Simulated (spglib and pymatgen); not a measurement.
YSn₃ in Pm-3m

Space group Pm-3m (No. 221); a = 4.7003 Å, b = 4.7003 Å, c = 4.7003 Å, α = 90.00°, β = 90.00°, γ = 90.00°

| atom | site | symmetry | x | y | z |
|---|---|---|---|---|---|
| Y | 1a | m-3m | 0.0000 | 0.0000 | 0.0000 |
| Sn | 3c | 4/mm.m | 0.0000 | 0.5000 | 0.5000 |

In the conventional cell, repeated periodically, the Sn atom at (0.0000, 0.5000, 0.5000) of the first cell is removed; no atom relaxes.

Task: Which space group has the crystal after this change?

Result: Tetragonal, point group 4/mmm (order 16, from 48), Pearson symbol tP3. Geometry alone; nothing is said of energy. Sites in one of the equivalent settings:

Space group P4/mmm (No. 123); a = b = c = 4.7003 Å, α = β = γ = 90.00°

```json
[
 {"atom": "Y", "site": "1a", "symmetry": "4/mmm", "x": "0.0000", "y": "0.0000", "z": "0.0000"},
 {"atom": "Sn", "site": "2e", "symmetry": "mmm.", "x": "0.0000", "y": "0.5000", "z": "0.5000"}
]
```

Structure: Materials Project mp-11571, relaxed with DFT. By spglib and pymatgen, symprec 0.01 Å.
